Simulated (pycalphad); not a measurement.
Source of the numbers: pycalphad with the COST 507 light-alloy database (1999); pressure 1 atm. These are 1990s assessments: newer ones move some temperatures and phases. Phase fractions are per mole of atoms. Kinetics are ignored, which matters at the lower temperatures.

Problem. Give the equilibrium state of Al-4.16Li-5.8Cu (at.%) at 507 °C.

Solution. fcc, fraction 0.861, with 3.5 Li, 1.6 Cu at.%; ALCULI_TB, fraction 0.139, with 8.0 Li, 32.0 Cu at.%.

Problem. Give the equilibrium state of Al-4.16Li-5.8Cu (at.%) at 147 °C.

Solution. fcc, fraction 0.789, with 0.19 Li, 0.01 Cu at.%; ALCULI_T1, fraction 0.136, with 25.0 Li, 25.0 Cu at.%; ALCULI_TB, fraction 0.074, with 8.0 Li, 32.0 Cu at.%.

Database names, with the compositions (at.%) that they take in these runs: ALCULI_TB: Al 60 Cu 32 Li 8; ALCULI_T1: Al 50 Li 25 Cu 25.
